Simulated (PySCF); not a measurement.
Gas-phase reaction: 5 CH + CH3 → 2 C3H4 (allene)

Computed with PySCF and rigid-rotor harmonic-oscillator thermochemistry at 1 bar. Table values come from the NASA 1993 polynomials. † marks an energy on the PBE0/def2-TZVP geometry and frequencies. Open shells (unrestricted): CH (multiplicity 2), CH3 (multiplicity 2); the rest are closed-shell singlets. Spin-orbit splitting is ignored; it lowers the true energy and changes the entropy of CH. The table's entry may be an old estimate for CH (not checked at source). Warning, spin contamination: CH (PBE0/def2-SVP†, ωB97M-V/def2-TZVP†).

PBE0/def2-SVP† gives ΔH°(298 K) = -2865.6 kJ.

Question: What does ωB97M-V/def2-TZVP† give, and where does the table lie?

Answer: ωB97M-V/def2-TZVP†: -2760.5 kJ. Table: -2751.7 kJ.
